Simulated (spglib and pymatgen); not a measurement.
## GdMoC2 in Pnma

Space group Pnma (No. 62); a = 5.7275 Å, b = 3.4434 Å, c = 10.8195 Å, α = β = γ = 90.00°

```csv
atom,site,symmetry,x,y,z
Gd,4c,.m.,0.0850,0.2500,0.1385
Mo,4c,.m.,0.0936,0.7500,0.3913
C,4c,.m.,0.1585,0.2500,0.7521
C,4c,.m.,0.2186,0.2500,0.4813
```

Task: Expand the sites to the full conventional cell.

Result: 16 atoms, in fractional coordinates:

```json
[
 {"atom": "Gd", "x": "0.0850", "y": "0.2500", "z": "0.1385"},
 {"atom": "Gd", "x": "0.4150", "y": "0.7500", "z": "0.6385"},
 {"atom": "Gd", "x": "0.5850", "y": "0.2500", "z": "0.3615"},
 {"atom": "Gd", "x": "0.9150", "y": "0.7500", "z": "0.8615"},
 {"atom": "Mo", "x": "0.0936", "y": "0.7500", "z": "0.3913"},
 {"atom": "Mo", "x": "0.4064", "y": "0.2500", "z": "0.8913"},
 {"atom": "Mo", "x": "0.5936", "y": "0.7500", "z": "0.1087"},
 {"atom": "Mo", "x": "0.9064", "y": "0.2500", "z": "0.6087"},
 {"atom": "C", "x": "0.1585", "y": "0.2500", "z": "0.7521"},
 {"atom": "C", "x": "0.3415", "y": "0.7500", "z": "0.2521"},
 {"atom": "C", "x": "0.6585", "y": "0.2500", "z": "0.7479"},
 {"atom": "C", "x": "0.8415", "y": "0.7500", "z": "0.2479"},
 {"atom": "C", "x": "0.2186", "y": "0.2500", "z": "0.4813"},
 {"atom": "C", "x": "0.2814", "y": "0.7500", "z": "0.9813"},
 {"atom": "C", "x": "0.7186", "y": "0.2500", "z": "0.0187"},
 {"atom": "C", "x": "0.7814", "y": "0.7500", "z": "0.5187"}
]
```

The structure is the DFT-relaxed one (GGA, GGA+U or r2SCAN) of Materials Project entry mp-1106263. By spglib and pymatgen, symprec 0.01 Å.
